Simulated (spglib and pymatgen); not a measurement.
This cell was written in a non-standard basis with a shifted origin.

```
ZnCu3H6(ClO3)2
1.0
    1.17508     5.93808    -1.12957
   -6.51709     6.62227     4.07121
    6.39705     2.78681    -0.28222
Cl Cu H O Zn
2 3 6 6 1
Direct
  0.78772   0.72213   0.65607
  0.42695   0.36136   0.65607
  0.60734   0.54174   0.15607
  0.60734   0.04174   0.15607
  0.60734   0.04174   0.65607
  0.42973   0.76412   0.05605
  0.78495   0.31937   0.25608
  0.98498   0.71935   0.05605
  0.78495   0.31937   0.65607
  0.22969   0.36413   0.25608
  0.42973   0.76412   0.65607
  0.25044   0.80912   0.65607
  0.25044   0.80912   0.28034
  0.96424   0.27437   0.03179
  0.96424   0.27437   0.65607
  0.49899   0.18484   0.03179
  0.71568   0.89864   0.28034
  0.10734   0.04174   0.65607
```

Q: Reduce this cell to its standard setting and name the space group.

A: Trigonal, point group -3m, Pearson symbol hR18; the primitive cell holds 18 atoms. Sites, in one of the equivalent choices of origin:

Space group R-3m, hexagonal axes (No. 166); a = b = 6.983 Å, c = 13.963 Å, α = β = 90.00°, γ = 120.00°

```json
[
 {"atom": "Zn", "site": "3b", "symmetry": "-3m", "x": "0.0000", "y": "0.0000", "z": "0.5000"},
 {"atom": "Cu", "site": "9e", "symmetry": ".2/m", "x": "0.0000", "y": "0.5000", "z": "0.0000"},
 {"atom": "H", "site": "18h", "symmetry": ".m", "x": "0.1333", "y": "0.2667", "z": "0.0890"},
 {"atom": "Cl", "site": "6c", "symmetry": "3m", "x": "0.0000", "y": "0.0000", "z": "0.1804"},
 {"atom": "O", "site": "18h", "symmetry": ".m", "x": "0.2081", "y": "0.4162", "z": "0.0593"}
]
```

Coordinates from mp-1189352 of the Materials Project (computed, not measured). Worked out with spglib and pymatgen to 0.01 Å.
